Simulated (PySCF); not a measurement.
Be₃, SMILES [Be]1[Be][Be]1. Atoms are numbered in the order given.

```xyz
3

Be    -1.2628     0.0000     0.0000
Be     0.6314    -1.0936     0.0000
Be     0.6314     1.0936     0.0000
```
Charge 0, spin multiplicity 1.

Geometry: B3LYP-D3(BJ)/def2-TZVPD.

The numbers are results of PBE/def2-TZVPD (PySCF), not measurements.

Symmetry labels are those of the subgroup C2v that the program uses (full group D3h).

Computed valence orbital energies around the gap with their symmetry:
```json
[
 {"orbital": "HOMO−5", "symmetry": "A1", "energy (eV)": "-105.48"},
 {"orbital": "HOMO−4", "symmetry": "A1", "energy (eV)": "-105.47"},
 {"orbital": "HOMO−3", "symmetry": "B1", "energy (eV)": "-105.47"},
 {"orbital": "HOMO−2", "symmetry": "A1", "energy (eV)": "-8.86"},
 {"orbital": "HOMO−1", "symmetry": "A1", "energy (eV)": "-4.91"},
 {"orbital": "HOMO", "symmetry": "B1", "energy (eV)": "-4.91"},
 {"orbital": "LUMO", "symmetry": "B2", "energy (eV)": "-3.81"},
 {"orbital": "LUMO+1", "symmetry": "A1", "energy (eV)": "-3.33"},
 {"orbital": "LUMO+2", "symmetry": "A1", "energy (eV)": "-2.29"},
 {"orbital": "LUMO+3", "symmetry": "B1", "energy (eV)": "-2.29"}
]
```
